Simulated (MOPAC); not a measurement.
Input file for MOPAC: PM3 on C3H7F (SMILES CCCF).

```
PM3 1SCF PRECISE CHARGE=0 THREADS=1
C3H7F

C     -1.29420773 1    -0.19054163 1    -0.07443720 1
C      0.00111487 1     0.58175786 1     0.16817224 1
C      1.21778907 1    -0.28587421 1    -0.06431632 1
F      2.38778699 1     0.44510740 1     0.16337902 1
H     -2.16384612 1     0.44456453 1     0.09614949 1
H     -1.37573794 1    -1.05057912 1     0.59419767 1
H     -1.35038341 1    -0.56061194 1    -1.10072959 1
H      0.03068640 1     0.96072145 1     1.19277996 1
H      0.05605423 1     1.44843516 1    -0.49527244 1
H      1.23300644 1    -1.14285579 1     0.61456312 1
H      1.25773720 1    -0.65012369 1    -1.09448594 1
```

Output:

```
*******************************************************************************
 **                                                                           **
 **                              MOPAC v23.2.5                                **
 **                                                                           **
 *******************************************************************************
 ** MOPAC's Digital Object Identifier: https://doi.org/10.5281/zenodo.6511958 **
 **                                                                           **
 ** Please cite the open-source release paper for use of this MOPAC version:  **
 ** J. E. Moussa and J. J. P. Stewart (2026)                                  **
 ** MOPAC: An open-source semiempirical molecular orbital program             **
 ** J. Open Source Softw., 11(119), 8025, https://doi.org/10.21105/joss.08025 **
 *******************************************************************************

                              PM3 CALCULATION RESULTS

 *******************************************************************************
 *  PM3        - The PM3 Hamiltonian to be used
 *
 *
 *
 *                 CHARGE ON SYSTEM = 0
 *
 *
 *
 *  PRECISE    - TIGHTER CRITERIA TO BE USED
 *  1SCF       - DO 1 SCF AND THEN STOP
 *  THREADS=1  - MULTI-THREADING NOT USED
 *  T=         - A TIME OF 172800.0 SECONDS REQUESTED
 *  DUMP=N     - RESTART FILE WRITTEN EVERY 7200.0 SECONDS REQUESTED
 *******************************************************************************
PM3 1SCF PRECISE CHARGE=0 THREADS=1
 C3H7F

   ATOM   CHEMICAL          X               Y               Z
  NUMBER   SYMBOL      (ANGSTROMS)     (ANGSTROMS)     (ANGSTROMS)

     1       C         -1.29420773  *  -0.19054163  *  -0.07443720  *
     2       C          0.00111487  *   0.58175786  *   0.16817224  *
     3       C          1.21778907  *  -0.28587421  *  -0.06431632  *
     4       F          2.38778699  *   0.44510740  *   0.16337902  *
     5       H         -2.16384612  *   0.44456453  *   0.09614949  *
     6       H         -1.37573794  *  -1.05057912  *   0.59419767  *
     7       H         -1.35038341  *  -0.56061194  *  -1.10072959  *
     8       H          0.03068640  *   0.96072145  *   1.19277996  *
     9       H          0.05605423  *   1.44843516  *  -0.49527244  *
    10       H          1.23300644  *  -1.14285579  *   0.61456312  *
    11       H          1.25773720  *  -0.65012369  *  -1.09448594  *



          CARTESIAN COORDINATES

    NO.       ATOM           X           Y           Z

     1         C         -1.2942     -0.1905     -0.0744
     2         C          0.0011      0.5818      0.1682
     3         C          1.2178     -0.2859     -0.0643
     4         F          2.3878      0.4451      0.1634
     5         H         -2.1638      0.4446      0.0961
     6         H         -1.3757     -1.0506      0.5942
     7         H         -1.3504     -0.5606     -1.1007
     8         H          0.0307      0.9607      1.1928
     9         H          0.0561      1.4484     -0.4953
    10         H          1.2330     -1.1429      0.6146
    11         H          1.2577     -0.6501     -1.0945

  H: (PM3): J. J. P. STEWART, J. COMP. CHEM. 10, 209 (1989).
  C: (PM3): J. J. P. STEWART, J. COMP. CHEM. 10, 209 (1989).
  F: (PM3): J. J. P. STEWART, J. COMP. CHEM. 10, 209 (1989).

           Empirical Formula: C3 H7 F  =    11 atoms



      MOLECULAR POINT GROUP   :   Cs


      RHF CALCULATION, NO. OF DOUBLY OCCUPIED LEVELS = 13


 -------------------------------------------------------------------------------
 PM3 1SCF PRECISE CHARGE=0 THREADS=1
 C3H7F



     1SCF WAS SPECIFIED, SO BFGS WAS NOT USED
     SCF FIELD WAS ACHIEVED


                              PM3 CALCULATION
                                                       MOPAC v23.2.5 Linux




          FINAL HEAT OF FORMATION =        -64.08106 KCAL/MOL =    -268.11514 KJ/MOL


          COSMO AREA              =        104.60 SQUARE ANGSTROMS
          COSMO VOLUME            =         88.15 CUBIC ANGSTROMS

          IONIZATION POTENTIAL    =         11.893237 EV
          HOMO LUMO ENERGIES (EV) =        -11.893  2.653
          NO. OF FILLED LEVELS    =         13
          MOLECULAR WEIGHT        =         62.0867         POINT GROUP:  Cs

          MOLECULAR DIMENSIONS (Angstroms)

            Atom       Atom       Distance
            H     5    F     4     4.55213
            H     8    H    11     2.81228
            H    10    H     9     2.74984


          SCF CALCULATIONS        =          1





   ATOM   CHEMICAL          X               Y               Z
  NUMBER   SYMBOL      (ANGSTROMS)     (ANGSTROMS)     (ANGSTROMS)

     1       C         -1.29420773  *  -0.19054163  *  -0.07443720  *
     2       C          0.00111487  *   0.58175786  *   0.16817224  *
     3       C          1.21778907  *  -0.28587421  *  -0.06431632  *
     4       F          2.38778699  *   0.44510740  *   0.16337902  *
     5       H         -2.16384612  *   0.44456453  *   0.09614949  *
     6       H         -1.37573794  *  -1.05057912  *   0.59419767  *
     7       H         -1.35038341  *  -0.56061194  *  -1.10072959  *
     8       H          0.03068640  *   0.96072145  *   1.19277996  *
     9       H          0.05605423  *   1.44843516  *  -0.49527244  *
    10       H          1.23300644  *  -1.14285579  *   0.61456312  *
    11       H          1.25773720  *  -0.65012369  *  -1.09448594  *

                             CARTESIAN COORDINATES

   1    C       -1.294207730    -0.190541630    -0.074437200
   2    C        0.001114870     0.581757860     0.168172240
   3    C        1.217789070    -0.285874210    -0.064316320
   4    F        2.387786990     0.445107400     0.163379020
   5    H       -2.163846120     0.444564530     0.096149490
   6    H       -1.375737940    -1.050579120     0.594197670
   7    H       -1.350383410    -0.560611940    -1.100729590
   8    H        0.030686400     0.960721450     1.192779960
   9    H        0.056054230     1.448435160    -0.495272440
  10    H        1.233006440    -1.142855790     0.614563120
  11    H        1.257737200    -0.650123690    -1.094485940


           Empirical Formula: C3 H7 F  =    11 atoms



      MOLECULAR POINT GROUP   :   Cs


                  EIGENVALUES
 -37.01521 -28.44136 -22.42088 -19.82254 -18.00089 -17.24788 -16.80333 -15.47744
 -14.18204 -13.73659 -13.01712 -12.54876 -11.89324   2.65303   3.42866   3.49664
   3.58541   3.77699   4.04557   4.11032   4.53081   4.64696   4.67024


              NET ATOMIC CHARGES AND DIPOLE CONTRIBUTIONS

  ATOM NO.   TYPE          CHARGE      No. of ELECS.   s-Pop       p-Pop
    1          C          -0.100679        4.1007     1.13570     2.96497
    2          C          -0.133101        4.1331     1.16074     2.97236
    3          C           0.059342        3.9407     1.15385     2.78681
    4          F          -0.167332        7.1673     1.80394     5.36339
    5          H           0.043272        0.9567     0.95673
    6          H           0.039513        0.9605     0.96049
    7          H           0.039516        0.9605     0.96048
    8          H           0.062647        0.9374     0.93735
    9          H           0.062656        0.9373     0.93734
   10          H           0.047082        0.9529     0.95292
   11          H           0.047085        0.9529     0.95292
 DIPOLE           X         Y         Z       TOTAL
 POINT-CHG.    -1.325    -0.613    -0.196     1.473
 HYBRID        -0.196    -0.142    -0.044     0.246
 SUM           -1.521    -0.755    -0.240     1.715


          ATOMIC ORBITAL ELECTRON POPULATIONS

     Atom    s        px        py        pz
    1  C   1.13570   0.96052   0.99553   1.00892
    2  C   1.16074   0.95070   0.99080   1.03087
    3  C   1.15385   0.84368   0.94072   1.00241
    4  F   1.80394   1.55995   1.82823   1.97521
    5  H   0.95673
    6  H   0.96049
    7  H   0.96048
    8  H   0.93735
    9  H   0.93734
   10  H   0.95292
   11  H   0.95292

 **********************
 *                    *
 * JOB ENDED NORMALLY *
 *                    *
 **********************




 == MOPAC DONE ==
```

The run finished.

Cost: around 0.03 core-seconds (rough).
